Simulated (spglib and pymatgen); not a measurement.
Tm5In4 structure problem

```yaml
crystal:
  lattice:
    - [9.12431, 0.00000, 0.00000]
    - [-4.56215, 7.90188, 0.00000]
    - [0.00000, 0.00000, 6.55070]
  atoms:
    - { symbol: Tm, position: [0.33333, 0.66667, 0.50000] }
    - { symbol: Tm, position: [0.66667, 0.33333, 0.50000] }
    - { symbol: Tm, position: [0.66667, 0.33333, 0.00000] }
    - { symbol: Tm, position: [0.33333, 0.66667, 0.00000] }
    - { symbol: Tm, position: [0.28896, 0.00000, 0.75000] }
    - { symbol: Tm, position: [0.71104, 0.00000, 0.25000] }
    - { symbol: Tm, position: [0.28896, 0.28896, 0.25000] }
    - { symbol: Tm, position: [0.71104, 0.71104, 0.75000] }
    - { symbol: Tm, position: [0.00000, 0.28896, 0.75000] }
    - { symbol: Tm, position: [0.00000, 0.71104, 0.25000] }
    - { symbol: In, position: [0.00000, 0.00000, 0.50000] }
    - { symbol: In, position: [0.00000, 0.00000, 0.00000] }
    - { symbol: In, position: [0.62726, 0.00000, 0.75000] }
    - { symbol: In, position: [0.37274, 0.00000, 0.25000] }
    - { symbol: In, position: [0.62726, 0.62726, 0.25000] }
    - { symbol: In, position: [0.37274, 0.37274, 0.75000] }
    - { symbol: In, position: [0.00000, 0.62726, 0.75000] }
    - { symbol: In, position: [0.00000, 0.37274, 0.25000] }
```

Question: Give it as an XYZ file.

Answer: 
```xyz
18
Lattice="9.1243 0.0000 0.0000 -4.5622 7.9019 0.0000 0.0000 0.0000 6.5507" Properties=species:S:1:pos:R:3 pbc="T T T"
Tm     0.0000     5.2679     3.2753
Tm     4.5622     2.6340     3.2753
Tm     4.5622     2.6340     0.0000
Tm     0.0000     5.2679     0.0000
Tm     2.6366     0.0000     4.9130
Tm     6.4877     0.0000     1.6377
Tm     1.3183     2.2833     1.6377
Tm     3.2439     5.6186     4.9130
Tm    -1.3183     2.2833     4.9130
Tm    -3.2439     5.6186     1.6377
In     0.0000     0.0000     3.2753
In     0.0000     0.0000     0.0000
In     5.7233     0.0000     4.9130
In     3.4010     0.0000     1.6377
In     2.8617     4.9565     1.6377
In     1.7005     2.9453     4.9130
In    -2.8617     4.9565     4.9130
In    -1.7005     2.9453     1.6377
```

The structure is the DFT-relaxed one (GGA, GGA+U or r2SCAN) of Materials Project entry mp-1208206. By spglib and pymatgen, symprec 0.01 Å.
